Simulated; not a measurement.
The cell below is in an arbitrary setting: basis, origin, orientation and order of atoms are not standard.

```
CELL_PARAMETERS angstrom
     -3.37487     3.37487     0.00000
      0.00000     0.00000     3.37487
      3.37487     3.37487     3.37487
ATOMIC_POSITIONS crystal
  Ge 0.03046 0.00524 0.62835
  Ge 0.53046 0.50524 0.12835
  Zr 0.03046 0.00524 0.12835
  Zr 0.53046 0.50524 0.62835
```

**Question.** Find the space group, the conventional cell and the occupied Wyckoff positions.

**Answer.** Cubic, point group m-3m, Pearson symbol cP2, CsCl type structure; the primitive cell holds 2 atoms. Sites, in one of the equivalent choices of origin:

Space group Pm-3m (No. 221); a = 3.375 Å, b = 3.375 Å, c = 3.375 Å, α = 90.00°, β = 90.00°, γ = 90.00°

| atom | site | symmetry | x | y | z |
|---|---|---|---|---|---|
| Zr | 1a | m-3m | 0.0000 | 0.0000 | 0.0000 |
| Ge | 1b | m-3m | 0.5000 | 0.5000 | 0.5000 |

Cell and atoms are relaxed ones (PBE, not spin-polarised, no dispersion term). These elements were put into this structure type; it need not be a real phase. By spglib and pymatgen, symprec 0.01 Å.
